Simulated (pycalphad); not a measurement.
CALPHAD calculation (pycalphad, COST 507 light-alloy database (1999)), 1 atm. The data set is of 1999 and partly superseded. Amounts are mole fractions of atoms.

Problem. Give the equilibrium state of Al-19.2Ta (at.%) at 1550 K.

Solution. 
```
T = 1550.00 K, P = 101325 Pa, N = 1 mol of atoms
G = -103741 J/mol, H = 15200 J/mol, S = 76.74 J/(mol K)  (SER reference)
chemical potentials (J/mol): Al -87517, Ta -172014
phase             fraction      x(Al)      x(Ta)
AL3M_D022           0.7481     0.7500     0.2500
LIQUID              0.2519     0.9803     0.0197
```

Problem. Give the equilibrium state of Al-19.2Ta (at.%) at 875 K.

Solution. AL3M_D022, fraction 0.767, with 25.0 Ta at.%; fcc, fraction 0.233, with 0.06 Ta at.%.

Database names, with the compositions (at.%) that they take in these runs: AL3M_D022: Al 75 Ta 25.
